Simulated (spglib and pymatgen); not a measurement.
# LiBi(PdO$_{2}$)$_{2}$ in P4/nmm

Space group P4/nmm, origin choice 1 (No. 129); a = 7.017 Å, b = 7.017 Å, c = 4.427 Å, α = 90.00°, β = 90.00°, γ = 90.00°

| atom | site | symmetry | x | y | z |
|---|---|---|---|---|---|
| Li | 2b | -4m2 | 0.5000 | 0.5000 | 0.5000 |
| Bi | 2c | 4mm | 0.5000 | 0.0000 | 0.4929 |
| Pd | 4d | ..2/m | 0.2500 | 0.2500 | 0.0000 |
| O | 8i | .m. | 0.0000 | 0.2263 | 0.2353 |

Problem. Expand the sites to the full conventional cell.

Solution. 16 atoms, in fractional coordinates:

```tsv
atom	x	y	z
Li	0.0000	0.0000	0.5000
Li	0.5000	0.5000	0.5000
Bi	0.0000	0.5000	0.5071
Bi	0.5000	0.0000	0.4929
Pd	0.2500	0.2500	0.0000
Pd	0.2500	0.7500	0.0000
Pd	0.7500	0.2500	0.0000
Pd	0.7500	0.7500	0.0000
O	0.0000	0.2263	0.2353
O	0.0000	0.7737	0.2353
O	0.2263	0.0000	0.7647
O	0.2737	0.5000	0.2353
O	0.5000	0.2737	0.7647
O	0.5000	0.7263	0.7647
O	0.7263	0.5000	0.2353
O	0.7737	0.0000	0.7647
```

Coordinates from mp-559893 of the Materials Project (computed, not measured). Analysis: spglib and pymatgen, 0.01 Å.
